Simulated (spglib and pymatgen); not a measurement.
Simulated powder pattern, Cu Kα1, λ = 1.54056 Å (kinematic, ideal powder, no thermal factors, no anomalous dispersion; the 14 strongest lines at most, above 1 %, up to 2θ = 90°):

```tsv
2θ (°)	I/Imax (%)
25.47	100
31.32	31
33.91	43
33.93	65
38.65	20
40.81	80
44.89	52
52.32	29
57.44	28
57.47	25
60.70	20
65.36	16
75.75	22
79.99	21
```

Which structure gives this pattern?
A. NdCoSi2, Cmcm (No. 63), a = 4.1574 Å, b = 16.3136 Å, c = 4.0413 Å, α = β = γ = 90.00°
B. LaCoSi3, I4mm (No. 107), a = b = 4.1645 Å, c = 9.6407 Å, α = β = γ = 90.00°
C. Nd(MnSi)2, I4/mmm (No. 139), a = b = 3.9595 Å, c = 10.6820 Å, α = β = γ = 90.00°
D. NdCoSi, P4/nmm, origin choice 1 (No. 129), a = b = 4.0351 Å, c = 6.9827 Å, α = β = γ = 90.00°

D, NdCoSi, P4/nmm, origin choice 1 (No. 129), a = b = 4.0351 Å, c = 6.9827 Å, α = β = γ = 90.00°

Other candidates: Nd(MnSi)2, DFT-relaxed, Materials Project mp-3018; LaCoSi3, DFT-relaxed, Materials Project mp-1068559; NdCoSi2, DFT-relaxed, Materials Project mp-5170.

The structure is the DFT-relaxed one (GGA, GGA+U or r2SCAN) of Materials Project entry mp-21890. By spglib and pymatgen, symprec 0.01 Å.
